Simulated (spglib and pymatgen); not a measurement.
GdHfF₇: monoclinic, a = 6.0742 Å, b = 5.7257 Å, c = 8.2406 Å, α = 90.00°, β = 102.26°, γ = 90.00°.

Question: Compute d for (221) and (-1 1 0) and their interplanar angle.

Answer: d(221) = 1.929 Å, d(-1 1 0) = 4.121 Å, angle between normals 90.1°; both lie in the zone [-1 -1 4].

Question: Compute d for (013) and (3 -1 2) and their interplanar angle.

Answer: d(013) = 2.430 Å, d(3 -1 2) = 1.579 Å, angle between normals 67.0°; both lie in the zone [5 9 -3].

Question: Give the spacings of the planes (-1 0 1) and (2 -2 3) and the angle between them.

Answer: d(-1 0 1) = 5.351 Å, d(2 -2 3) = 1.529 Å, angle between normals 97.0°; both lie in the zone [252].

Structure: Materials Project mp-1212387, relaxed with DFT. (spglib and pymatgen; tolerance 0.01 Å.)
